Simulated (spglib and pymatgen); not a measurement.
An unreduced description of a crystal follows.

```
Co3P2H16O16
1.0
    6.27652    -0.84663    -5.51247
   -3.15648     8.56028     4.38830
    2.53429     0.34491     3.94510
Co H O P
3 16 16 2
Direct
  0.19733   0.46253   0.02086
  0.63733   0.68253   0.02086
  0.41733   0.07253   0.02086
  0.57993   0.27683   0.38746
  0.80573   0.89983   0.54496
  0.02893   0.24523   0.49676
  0.85693   0.24803   0.30036
  0.67993   0.02073   0.96496
  0.15473   0.12433   0.07676
  0.97773   0.80843   0.30036
  0.25473   0.11423   0.38746
  0.25473   0.86823   0.65426
  0.97773   0.89703   0.74136
  0.85693   0.33663   0.74136
  0.80573   0.63363   0.49676
  0.02893   0.51143   0.54496
  0.15473   0.75813   0.96496
  0.57993   0.03083   0.65426
  0.67993   0.38693   0.07676
  0.86453   0.90223   0.74556
  0.18413   0.86063   0.81836
  0.22153   0.63293   0.25246
  0.18413   0.05123   0.22336
  0.61313   0.82873   0.25246
  0.41733   0.91613   0.40156
  0.61313   0.51213   0.78926
  0.86453   0.69003   0.29616
  0.22153   0.31633   0.78926
  0.97013   0.24283   0.29616
  0.41733   0.67843   0.73376
  0.65053   0.28443   0.22336
  0.97013   0.45503   0.74556
  0.41733   0.46663   0.30796
  0.65053   0.09383   0.81836
  0.41733   0.22893   0.64016
  0.41733   0.38593   0.63636
  0.41733   0.75913   0.40536
```

Reduce this cell to its standard setting and name the space group.

Monoclinic, point group 2/m, Pearson symbol mS74; the primitive cell holds 37 atoms. Sites, in one of the equivalent choices of origin:

Space group C2/m (No. 12); a = 10.124 Å, b = 13.398 Å, c = 4.702 Å, α = γ = 90.00°, β = 104.93°

| atom | site | symmetry | x | y | z |
|---|---|---|---|---|---|
| Co | 2a | 2/m | 0.0000 | 0.0000 | 0.0000 |
| Co | 4g | 2 | 0.0000 | 0.3900 | 0.0000 |
| H | 8j | 1 | 0.1230 | 0.0813 | 0.6334 |
| H | 8j | 1 | 0.3169 | 0.3687 | 0.0559 |
| H | 8j | 1 | 0.1331 | 0.3058 | 0.4759 |
| H | 8j | 1 | 0.0443 | 0.2198 | 0.2795 |
| P | 4i | m | 0.3134 | 0.0000 | 0.3845 |
| O | 4i | m | 0.1564 | 0.0000 | 0.3807 |
| O | 4i | m | 0.1059 | 0.5000 | 0.2871 |
| O | 8j | 1 | 0.3417 | 0.0979 | 0.2316 |
| O | 8j | 1 | 0.4047 | 0.3834 | 0.2025 |
| O | 8j | 1 | 0.1061 | 0.2764 | 0.2753 |

The structure is the DFT-relaxed one (GGA, GGA+U or r2SCAN) of Materials Project entry mp-1202701. By spglib and pymatgen, symprec 0.01 Å.
